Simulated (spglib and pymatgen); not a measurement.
Gd2Zn17 in R-3m

```cif
data_Gd6Zn51
_chemical_formula_sum 'Gd6 Zn51'
_space_group_name_H-M_alt 'R-3m :H'
_space_group_IT_number 166
_space_group_name_Hall '-R 3 2"'
_cell_length_a 8.89350
_cell_length_b 8.89350
_cell_length_c 12.98720
_cell_angle_alpha 90.000
_cell_angle_beta 90.000
_cell_angle_gamma 120.000
loop_
_atom_site_label
_atom_site_type_symbol
_atom_site_symmetry_multiplicity
_atom_site_Wyckoff_symbol
_atom_site_fract_x
_atom_site_fract_y
_atom_site_fract_z
_atom_site_occupancy
Gd1 Gd 6 c 0.00000 0.00000 0.33630 1
Zn1 Zn 18 h 0.00753 0.50377 0.15377 1
Zn2 Zn 18 f 0.00000 0.29385 0.00000 1
Zn3 Zn 9 d 0.50000 0.50000 0.50000 1
Zn4 Zn 6 c 0.00000 0.00000 0.09920 1
```

Q: Decompose the zone-centre vibrations into irreducible representations and say which are IR or Raman active.

A: Point group -3m, 19 atoms in the primitive cell, 57 modes. Γ = 5A1g + 3A2g + 8Eg + 3A1u + 8A2u + 11Eu. Acoustic: A2u + Eu. IR active: 7A2u + 10Eu. Raman active: 5A1g + 8Eg. Silent: 3A2g + 3A1u. (Labels as in phonopy's character tables, standard setting.)

Coordinates from mp-542437 of the Materials Project (computed, not measured). Analysis: spglib and pymatgen, 0.01 Å.
